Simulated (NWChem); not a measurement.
Species: C₂H₂O₄ cation, doublet; SMILES of the neutral closed-shell parent OC(C(O)=O)=O

```xyz
8

O      0.9621     1.4574     0.0000
C     -0.1370     0.8016     0.0000
O     -1.2822     1.1282     0.0000
C      0.1370    -0.8016     0.0000
O     -0.9621    -1.4574     0.0000
O      1.2822    -1.1282     0.0000
H      0.8293     2.4281     0.0000
H     -0.8293    -2.4281     0.0000
```
Atoms are numbered in this order, from 1.

Program: NWChem. Pople sets run with spherical d functions. Spin-unrestricted. In the optimisation the excess spin sits in a (C2, its own frame). Coordinates come from a PBE0/def2-SVP, spin-unrestricted optimisation. This spin state was assumed; another may lie lower. No stability test was run on the SCF state. Vertical excitations in the gas phase; the lowest state need not have the same character in each row. Excited states of an open shell can be spin-contaminated.

| level | lowest excitation (eV) | oscillator strength of that lowest state | lowest state with f > 0.02 (eV) | oscillator strength of that bright state | lowest empty minus highest occupied level, either spin (eV) |
|---|---|---|---|---|---|
| PBE/6-31G*, TDA | ___ | 0.000 | ___ | ___ | ___ |
| B3LYP/6-31G*, TDA | 2.18 | 0.000 | 3.19 | 0.159 | 3.33 |
| UHF/6-31G*, CIS | 1.31 | 0.093 | 1.31 | 0.093 | 9.30 |

Q: Fill in the missing entries.

A: 
- PBE/6-31G*, TDA, lowest excitation (eV): 1.99
- PBE/6-31G*, TDA, lowest state with f > 0.02 (eV): 3.51
- PBE/6-31G*, TDA, oscillator strength of that bright state: 0.113
- PBE/6-31G*, TDA, lowest empty minus highest occupied level, either spin (eV): 1.19
